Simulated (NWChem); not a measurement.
Molecule: CH$_{5}$ClOSi$_{2}$; SMILES Cl[Si@H]1CO[SiH2]1

```xyz
10

Cl     0.1739     2.2969    -0.2922
Si    -0.1190     0.4431     0.6244
C     -1.4479    -0.7163    -0.1830
O     -0.6662    -1.9300    -0.3109
Si     0.9817    -1.5034    -0.0761
H     -0.3179     0.6966     2.0947
H     -2.3496    -0.9120     0.4378
H     -1.7906    -0.3456    -1.1757
H      1.7829    -1.4465    -1.3511
H      1.6597    -2.4571     0.8695
```
Atoms are numbered in this order, from 1.

Program: NWChem. Structure relaxed at the PBE-D3(BJ)/def2-SVP level. Total energies compare along this basis series because the functional is fixed.

```tsv
level	basis functions	energy (Ha)	highest occupied level (eV)	orbital gap (eV)	dipole (D)
TPSS/cc-pVDZ	107	-1155.6597	-6.52	5.39	0.71
TPSS/aug-cc-pVDZ	172	-1155.6767	-6.69	?	0.71
TPSS/cc-pVTZ	232	-1155.7489	-6.66	5.36	0.66
```

Some entries are withheld; supply them.


- TPSS/aug-cc-pVDZ, orbital gap (eV): 5.24
